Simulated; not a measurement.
# A series of runs on I (P1, 4 atoms in the cell)

```yaml
crystal:
  lattice:
    - [2.39500, -3.63500, 0.00000]
    - [2.39500, 3.63500, 0.00000]
    - [0.00000, 0.00000, 9.79000]
  atoms:
    - { symbol: I, position: [0.84741, 0.84947, 0.88307] }
    - { symbol: I, position: [0.64611, 0.64678, 0.38114] }
    - { symbol: I, position: [0.34190, 0.34330, 0.61806] }
    - { symbol: I, position: [0.16459, 0.16045, 0.11773] }
```

Base run A: LDA (PW92), default PAW files made with PBE, self-consistent single point.

Its settings: basis.ecutwfc = 420 eV; kpoints.mp_grid.grid = 4 4 2; hamiltonian.xc = lda; hamiltonian.pseudopotentials = {kind: paw} (the program's default PAW files); scf.occupations.method = gaussian; scf.occupations.width = 0.02 eV.

The starting cell has typed, rounded lattice constants, without a prior relaxation at this level. Its atoms were displaced at random from the sites of space group no. 64. Spin-orbit coupling is off. The program's pressure includes its estimate of the finite-basis (Pulay) stress.

Run A gave: pressure (GPa) -1.79; largest force (eV/Å) 0.286; gap on the mesh (eV) 1.029; rough core time (s) 10.

Runs:
- B: magnetization.noncollinear: default → true; magnetization.spin_orbit: default → true [LDA (PW92) with spin-orbit coupling]
- C: hamiltonian.pseudopotentials: {kind: paw} (the program's default PAW files) → {kind: paw_fr}; magnetization.noncollinear: default → true; magnetization.spin_orbit: default → false
- D: hamiltonian.xc: lda → pbe; magnetization.noncollinear: default → true; magnetization.spin_orbit: default → true [PBE with spin-orbit coupling]

Problem. What does run B change against A?

Solution. The pressure goes from -1.79 to -1.42 GPa, the largest force goes from 0.286 to 0.435 eV/Å and the gap on the mesh goes from 1.029 to 0.773 eV.

Problem. What does run D change against A?

Solution. The pressure goes from -1.79 to 1.19 GPa, the largest force goes from 0.286 to 0.523 eV/Å and the gap on the mesh goes from 1.029 to 0.865 eV.

| run | pressure (GPa) | largest force (eV/Å) | gap on the mesh (eV) | rough core time (s) |
|---|---|---|---|---|
| A | -1.79 | 0.286 | 1.029 | 10 |
| B | -1.42 | 0.435 | 0.773 | 50 |
| C | -1.79 | 0.286 | 1.029 | 30 |
| D | 1.19 | 0.523 | 0.865 | 80 |

Keys are those of the program.
